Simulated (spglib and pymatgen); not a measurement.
Simulated powder pattern, Fe Kα, λ = 1.93735 Å (kinematic, ideal powder, no thermal factors, no anomalous dispersion; the 14 strongest lines at most, above 1 %, up to 2θ = 90°):

| 2θ (°) | I/Imax (%) |
|---|---|
| 26.96 | 9.5 |
| 27.61 | 18 |
| 31.17 | 43 |
| 32.89 | 100 |
| 37.01 | 19 |
| 37.47 | 33 |
| 37.70 | 9.0 |
| 39.29 | 37 |
| 41.67 | 11 |
| 50.98 | 17 |
| 55.41 | 20 |
| 64.72 | 11 |
| 67.19 | 13 |
| 77.47 | 11 |

Task: Which structure gives this pattern?
A. Cs2MnV2(BrO3)2, Cmm2 (No. 35), a = 5.7626 Å, b = 17.9897 Å, c = 6.0321 Å, α = β = γ = 90.00°
B. Cs2MnV2(ClO3)2, Cmm2 (No. 35), a = 5.6721 Å, b = 17.9957 Å, c = 5.8164 Å, α = β = γ = 90.00°
C. CsMn2V2ClO7, Pma2 (No. 28), a = 15.1932 Å, b = 5.6517 Å, c = 5.4100 Å, α = β = γ = 90.00°

Result: A, Cs2MnV2(BrO3)2, Cmm2 (No. 35), a = 5.7626 Å, b = 17.9897 Å, c = 6.0321 Å, α = β = γ = 90.00°

Other candidates: Cs2MnV2(ClO3)2, DFT-relaxed, Materials Project mp-573229; CsMn2V2ClO7, DFT-relaxed, Materials Project mp-561100.

Coordinates from mp-572800 of the Materials Project (computed, not measured). (spglib and pymatgen; tolerance 0.01 Å.)
